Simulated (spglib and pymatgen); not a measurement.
An unreduced description of a crystal follows.

```
CELL_PARAMETERS angstrom
     -2.77830    -2.57368    -3.22237
      7.78686    -2.97559    -0.50050
     -1.81827    -1.12930     6.30634
ATOMIC_POSITIONS crystal
  Cu 0.12867 0.32200 0.62604
  Cu 0.62867 0.82200 0.12604
  O  0.76618 0.57200 0.87604
  O  0.32721 0.16799 0.72181
  O  0.98959 0.83061 0.38645
  O  0.22057 0.31339 0.36563
  O  0.93013 0.47601 0.53027
  O  0.03677 0.33061 0.88645
  O  0.37189 0.66799 0.22181
  O  0.26775 0.81339 0.86563
  O  0.88545 0.97601 0.03027
  O  0.49116 0.07200 0.37604
  Se 0.25314 0.15257 0.17593
  Se 0.37268 0.99143 0.57615
  Se 0.00420 0.49143 0.07615
  Se 0.88466 0.65257 0.67593
```

### Question
Determine the space group and list the independent atoms.

### Answer
Monoclinic, point group 2/m, Pearson symbol mS32; the primitive cell holds 16 atoms. Sites, in one of the equivalent choices of origin:

Space group C2/c (No. 15); a = 12.3563 Å, b = 4.9726 Å, c = 7.8394 Å, α = 90.00°, β = 111.86°, γ = 90.00°

```tsv
atom	site	symmetry	x	y	z
Cu	4b	-1	0.0000	0.5000	0.0000
Se	8f	1	0.1403	0.0658	0.3306
O	8f	1	0.1259	0.2736	0.4914
O	8f	1	0.1249	0.2723	0.1540
O	4e	2	0.0000	0.1125	0.7500
```

The structure is the DFT-relaxed one (GGA, GGA+U or r2SCAN) of Materials Project entry mp-3199. (spglib and pymatgen; tolerance 0.01 Å.)
